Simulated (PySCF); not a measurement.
Gas-phase reaction: 2 HBNH + B₂H₆ → 2 NH₃ + 4 BH

Method: PySCF energies plus ideal-gas RRHO corrections (1 bar). † marks an energy on the PBE0/def2-TZVP geometry and frequencies. MP2 and CCSD(T) freeze the core. All species are closed-shell singlets. HBNH: computed as isolated molecules; such fragments, hydroxides, amides, oligomers or adducts are transient or little studied in the gas. MP2 isn't extrapolated to the basis-set limit. CCSD(T) isn't extrapolated to the basis-set limit.

MP2/def2-TZVPP† gives ΔH°(298 K) = 1638 kJ.

**Question.** What do CCSD(T)/def2-SVP†, M06-2X/def2-TZVP†, CCSD(T)/def2-TZVPP† give?

**Answer.** CCSD(T)/def2-SVP†: 1551 kJ; M06-2X/def2-TZVP†: 1614 kJ; CCSD(T)/def2-TZVPP†: 1501 kJ. For scale, ΔH°(298 K) is 1638 kJ at this level, 1592 kJ at ωB97M-V/def2-TZVP†, and runs from 1364 to 1923 kJ over the 20 levels computed.
